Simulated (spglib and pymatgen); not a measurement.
# SiRh in P2₁/c

```cif
data_Rh4Si4
_chemical_formula_sum 'Si4 Rh4'
_space_group_name_H-M_alt 'P21/c'
_space_group_IT_number 14
_space_group_name_Hall '-P 2ybc'
_cell_length_a 4.56516
_cell_length_b 4.56751
_cell_length_c 5.59519
_cell_angle_alpha 90.000
_cell_angle_beta 114.788
_cell_angle_gamma 90.000
loop_
_space_group_symop_operation_xyz
  'x, y, z'
  '-x, -y, -z'
  '-x, y+1/2, -z+1/2'
  'x, -y+1/2, z+1/2'
loop_
_atom_site_label
_atom_site_type_symbol
_atom_site_symmetry_multiplicity
_atom_site_Wyckoff_symbol
_atom_site_fract_x
_atom_site_fract_y
_atom_site_fract_z
_atom_site_occupancy
Si1 Si 4 e 0.21531 0.14571 0.44545 1
Rh1 Rh 4 e 0.29985 0.85721 0.12039 1
```

What layers does a cut along (100) meet, and what is the surface unit cell?

Surface mesh 4.568 Å × 5.595 Å, angle 90.0°, area 25.56 Å². The stacking repeats (up to a lateral shift) every 4.145 Å. Layers (atoms within 0.1 Å grouped), per mesh:

```json
[
 {"layer": "1", "height (Å)": "0.00", "atoms": "Si2", "gap to next (Å)": "0.35"},
 {"layer": "2", "height (Å)": "0.35", "atoms": "Rh2", "gap to next (Å)": "1.66"},
 {"layer": "3", "height (Å)": "2.01", "atoms": "Rh2", "gap to next (Å)": "0.35"},
 {"layer": "4", "height (Å)": "2.36", "atoms": "Si2", "gap to next (Å)": "1.78"}
]
```

Coordinates from mp-2287 of the Materials Project (computed, not measured). By spglib and pymatgen, symprec 0.01 Å.
